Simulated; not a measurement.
# Ba3PN (model cell, started as antiperovskite): a soft mode frozen in, part 3 of 3

Wanted: the energy along a soft mode of Ba3PN (model cell, started as antiperovskite) and the structure at the end.

DFT PBEsol, scalar-relativistic, plane waves, PAW; PAW set soft_1.

So far. Step 5 (Energy along the mode, all amplitudes (two of the runs …): The lowest of the steps tried is at 0.14 Å, 1.24 meV/atom below the parent; the bottom of the well need not coincide with a step. Step 7 (The new phase in its own primitive cell): The largest force component left is 0.16 meV/Å and the pressure is -0.002 GPa, within the tolerances set. The cell now holds 29.68 Å³/atom. The relaxed cell has a, b, c = 7.509, 7.401, 10.681 Å (conventional setting).

The structure was built from a prototype and need not be the compound's stable phase.

### 8. Modes of the new phase, k-mesh 8×8×4

A relaxed structure may still be a saddle point, so its zone-centre modes are computed. No field response is asked, since the mesh shows no gap.

Input file input.yaml:

```yaml
crystal:
  lattice:
    - [3.7546450996, -3.7005462621, 0.0]
    - [3.7546450996, 3.7005462621, 0.0]
    - [0.0, 0.0, 10.6808234396]
  atoms:
    - { symbol: P, position: [0.0, 0.0, 0.0] }
    - { symbol: P, position: [0.0, 0.0, 0.5] }
    - { symbol: "N", position: [0.4897476851, 0.5102523149, 0.25] }
    - { symbol: "N", position: [0.5102523149, 0.4897476851, 0.75] }
    - { symbol: Ba, position: [0.5, 0.5, 0.5] }
    - { symbol: Ba, position: [0.5, 0.5, 0.0] }
    - { symbol: Ba, position: [0.417538341, 0.0319109949, 0.25] }
    - { symbol: Ba, position: [0.582461659, 0.9680890051, 0.75] }
    - { symbol: Ba, position: [0.9680890051, 0.582461659, 0.25] }
    - { symbol: Ba, position: [0.0319109949, 0.417538341, 0.75] }
kpoints:
  mp_grid: { grid: [8, 8, 4] }
hamiltonian:
  xc: pbesol
  pseudopotentials: { kind: paw, paw: { folder: soft_1 }, xc_functional: pbe }
scf:
  occupations: { method: methfessel_paxton, width: 0.2 }
output:
  eigenvalues: true
phonons:
  method: dfpt
```

On the command line:

```console
$ dft run input.yaml --threads 4 --pin off --max-ram 16384MiB --backend cpu --events-out ev --progress --plain --runs-dir out
```

Numbers of over 12 decimals in the logs are rounded to 6 here.

Log:

```text
[...]
Crystal: 10 atoms, lattice volume = 296.804 Å³
Basis set: ecut = 420 eV, 5807 PW (Γ), exchange–correlation on 72×72×144 points (8 copies of the dense FFT grid, shifted against one another)
Bands: 50, of which v1, the nominal top of the filled ones, is band 40 counted from 1 (39 counted from 0)
Symmetry: 8 space group operations
k-points: 132 of 256 (irreducible under 1 space group operation, time reversal used)
[...]
SCF iter   1: F=—  HF=-37421.533532 eV  |F-HF|=—  |Δ(HF+E_count)|=         —  Δρ=2.37e-2  dr2=3.60e0  ethr=3.10e-3  ⟨swp⟩=12.1  Hψ=40122  notcnv=0
[...]
SCF iter  11: F=-37420.654798 eV  HF=-37420.654798 eV  |F-HF|=7.28e-12  |Δ(HF+E_count)|=  2.18e-11  S|Δr|=    0.00e0  Δρ=2.69e-8  dr2=2.73e-12  ethr=1.00e-12  ⟨swp⟩=17.4  Hψ=42244  notcnv=0
SCF 1 converged in 11 iterations: F = -37420.654798 eV  dr2 = 2.73e-12
[...]
DFPT response loops at Γ: preconditioner auto → Kerker (q_TF=auto, 2.193 Å⁻¹) (partly filled bands, converged f_vac=0.000); β = 1.00, the filter's whole step (`scf.mixing.beta` (0.50) is not read by the response loops under this deck's `scf.mixing.preconditioner`; to damp them name `kerker` or `kerker_dos`, under which they read `scf.mixing.beta`, and type it under 1.00, their step now; both keys bind the ground state too); Broyden in place of MSR1
SCF converged after 11 iterations
[...]
Free energy (F): -37420.654798 eV
[...]
Internal energy: -37420.665768 eV  (E = F + TS)
E sigma→0 (E₀):  -37420.657540 eV
Entropy (-TS):   0.010970 eV (1.097 meV/atom)
Fermi energy:    8.771147 eV
[...]
--- Band table (eV; the first three rows and the last of 132) ---
  k-point 0: bands = [... 36 lower, 8.0641, 8.5141, 8.7652, 8.7982, 8.8447, 8.8920, 9.0415, 9.2543, ... 6 higher]
  k-point 1: bands = [... 36 lower, 8.0002, 8.4716, 8.5411, 8.6960, 9.0519, 9.1757, 9.3260, 9.5181, ... 6 higher]
  k-point 2: bands = [... 36 lower, 7.8949, 7.8949, 8.6087, 8.6087, 9.4368, 9.4368, 9.6610, 9.6610, ... 6 higher]
  k-point 131: bands = [... 36 lower, 7.3498, 7.3498, 7.4829, 7.4829, 10.6990, 10.6990, 10.9485, 10.9485, ... 6 higher]
--- Phonons (Γ-DFPT): 12 representative perturbations + reference, on 132 of 256 k-points (Σ response iterations 41) ---
  k mesh reduced under 1 symmetry operation, with k and −k counted as one. Each operation leaves every solved perturbation unchanged. A smaller set is not used because it would not reduce the number of displacements times k-points to solve
  ASR residual: 1.420e-4 → 0.000e0 eV/Å²; symmetrization residual: 3.668e-5 eV/Å²
  ASR residual per site (eV/Å²): 5.40e-5 5.40e-5 1.42e-4 1.42e-4 3.89e-5 3.89e-5 5.65e-5 5.65e-5 5.65e-5 5.65e-5
  Γ frequencies (cm⁻¹): -167.42 -72.39 -69.92 -46.12 0.00 0.00 0.00 12.96 33.87 34.73 37.38 38.45 40.92 56.20 61.98 83.41 91.46 103.86 111.69 112.46 121.07 121.39 126.45 126.91 161.62 166.78 189.02 222.64 231.35 353.40
  non-analytic LO–TO correction: not included (Born effective charges unavailable; polar crystals: no LO–TO splitting at Γ)
```

The job ended after 12 min (4 threads of Arm Neoverse V2, shared host; peak memory 6.9 GiB).

This step gave:

```
sum-rule residual before enforcement                    : 1.42e-4 eV/Å²
point group                                             : mmm
highest optical mode at the zone centre (no LO-TO term) : 353.4 cm⁻¹
lowest optical zone-centre mode                         : -167.4 cm⁻¹
```

Patterns of degenerate modes are one choice out of their space. Modes at Γ, with each element's share of the kinetic energy (negative means imaginary):

```csv
mode,frequency (cm⁻¹),symmetry,P %,N %,Ba %
1,-167.4,B1u,3,91,5
2,-72.4,B3u,12,16,72
3,-69.9,B2u,5,17,79
4,-46.1,Au,11,0,89
5,0.0,acoustic,7,3,90
6,0.0,acoustic,7,3,90
7,0.0,acoustic,7,3,90
8,13.0,B1u,30,2,68
9,33.9,B1g,0,2,98
10,34.7,Ag,0,2,98
11,37.4,B2g,0,0,100
12,38.5,Au,0,0,100
13,40.9,B1u,61,3,36
14,56.2,B2u,76,0,23
15,62.0,B3u,49,2,49
16,83.4,B3g,0,1,99
17,91.5,Au,89,0,11
18,103.9,B1g,0,2,98
19,111.7,B2u,17,3,80
20,112.5,B3u,29,7,64
21,121.1,Ag,0,1,99
22,121.4,B1u,5,0,95
23,126.5,B2u,13,12,75
24,126.9,B1u,94,0,6
25,161.6,B2u,3,65,32
26,166.8,B3u,3,71,26
27,189.0,B2u,79,0,20
28,222.6,Ag,0,96,4
29,231.3,B1g,0,96,4
30,353.4,B3g,0,99,1
```

Displacements in mode 1 (-167.4 cm⁻¹), the largest set to 1:
```
P1   0.00  0.09  0.09
P2   0.00 -0.09  0.09
N3   0.00  0.00  1.00
N4   0.00  0.00  1.00
Ba5  0.00  0.01 -0.01
Ba6  0.00 -0.01 -0.01
Ba7  0.00  0.00 -0.05
Ba8  0.00  0.00 -0.05
Ba9  0.00  0.00 -0.05
Ba10 0.00  0.00 -0.05
```

Displacements in mode 11 (37.4 cm⁻¹), the largest set to 1:
```
P1   0.00  0.00  0.00
P2   0.00  0.00  0.00
N3   0.00  0.00  0.00
N4   0.00  0.00  0.00
Ba5  0.00  0.00  0.00
Ba6  0.00  0.00  0.00
Ba7  0.00  0.00 -1.00
Ba8  0.00  0.00  1.00
Ba9  0.00  0.00  1.00
Ba10 0.00  0.00 -1.00
```

Before it was imposed, the acoustic sum rule was missed by 1.4e-4 eV/Å². Small misses are needed for a sound result but don't prove that mesh and cutoff are converged. The lowest optical mode is imaginary, 167.4i cm⁻¹, so the energy falls along it.

### 9. Summary of results

```json
{
  "unstable mode of the parent": "q = (0, 0, -0.5), 118i cm⁻¹",
  "depth at the lowest point sampled": "1.24 meV/atom",
  "largest atomic shift at that point": "0.14 Å",
  "space group reached (within 0.01 Å)": "Cmcm",
  "energy gained over the parent (first relaxation, on the mesh of the frozen mode)": "14.8 meV/atom",
  "volume per atom, phase reached": "29.7 Å³",
  "lowest optical zone-centre mode, phase reached": "-167 cm⁻¹",
  "highest optical mode at the zone centre (no LO-TO term), phase reached": "353 cm⁻¹"
}
```

In words: From this start the structure relaxes into Cmcm, 14.8 meV/atom below the parent. At the parent's cell the well is 1.241 meV/atom deep on the steps tried, with its lowest point at a shift of 0.14 Å. Relaxing atoms and cell changes the gain by +13.53 meV/atom against the lowest step (energies at zero smearing). Most of the total comes from this relaxation. The frozen pattern makes up only 1 % of the final shifts of the atoms, so other modes or strain give most of the change. The new phase still has an imaginary mode at the zone centre of its cell, so it is a saddle point on the way to a lower structure. Of the 6 patterns followed to their end from this parent, this one ends 11.7 meV/atom above the lowest, P4mm. Each path keeps the symmetry of its pattern, so a lower phase may lie along a pattern not tried. With no gap, or one that is small against the smearing, the frequencies hang on the k mesh and the smearing, most of all near Kohn anomalies. Spin-orbit coupling is left out, which can matter for the heavy elements here. The PAW files were made for PBE and serve the other functionals too. The starting cell was built on a prototype and not taken from a measurement, so the phase need not exist.

[Logs are printed without paths, hosts, clocks, repeated set-up lines and the standing remarks that a program may print on its own settings, such as how far it seeks lower states.]

[Hosts, paths, dates, database ids (printed as entryN), source tags and the programs' standing remarks are cut or masked in the printed files.]
